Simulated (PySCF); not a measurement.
Gas-phase reaction: 4 Al(CH₃)₃ → 4 AlH₃ + 3 C₄H₈ (cis-2-butene)

Method: PySCF energies plus ideal-gas RRHO corrections (1 bar). † marks an energy on the PBE0/def2-TZVP geometry and frequencies; other levels use their own. CCSD(T) freezes the core. 6-31G* has spherical d functions here. All species are closed-shell singlets. B3LYP is the form with VWN-RPA correlation. AlH₃: computed as isolated molecules; such fragments, hydroxides, amides, oligomers or adducts are transient or little studied in the gas. CCSD(T) isn't extrapolated to the basis-set limit.

B3LYP/6-31G* gives ΔH°(298 K) = 628 kJ.

Q: What do ωB97X-V/def2-TZVP†, CCSD(T)/def2-SVP†, ωB97M-V/def2-TZVP† give?

A: ωB97X-V/def2-TZVP†: 730 kJ; CCSD(T)/def2-SVP†: 601 kJ; ωB97M-V/def2-TZVP†: 752 kJ. For scale, ΔH°(298 K) is 628 kJ at this level, 752 kJ at ωB97M-V/def2-TZVP†, and runs from 546 to 815 kJ over the 18 levels computed († marks an energy on the PBE0/def2-TZVP geometry).
